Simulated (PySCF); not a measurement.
The group X on vinyl-X is varied. All species are isolated molecules in the gas phase. One relaxed conformer stands for each flexible species; it need not be the lowest. Strings in code marks are SMILES.

The S1 excitation (TDA) from two functionals at the same geometries (B3LYP-D3(BJ)/def2-TZVP), both in PySCF: PBE-D3(BJ)/def2-TZVP and TPSSh-D3(BJ)/def2-TZVP. Excitations are Tamm–Dancoff values on a coarser integration grid. The basis has no diffuse functions, so Rydberg states are missing or too high.

```json
[
 {"species": "X = fluoro", "PBE-D3(BJ)/def2-TZVP (eV)": "7.76"},
 {"species": "X = bromo (`C=CBr`)", "PBE-D3(BJ)/def2-TZVP (eV)": "5.66"},
 {"species": "X = formyl (`C(=C)C=O` (C–C–C–O torsion 180°))", "PBE-D3(BJ)/def2-TZVP (eV)": "3.20"},
 {"species": "X = acetyl", "PBE-D3(BJ)/def2-TZVP (eV)": "3.20"}
]
```

Question: What does TPSSh-D3(BJ)/def2-TZVP give for each?

Answer: 
- X = fluoro: 8.16
- X = bromo (`C=CBr`): 5.99
- X = formyl (`C(=C)C=O` (C–C–C–O torsion 180°)): 3.59
- X = acetyl: 3.59
Over these rows, drawn at random from the members with no instability flagged (it was tested for open shells, ions and some series alone), PBE minus TPSSh-D3(BJ): mean -0.38 eV, from -0.40 eV to -0.33 eV.
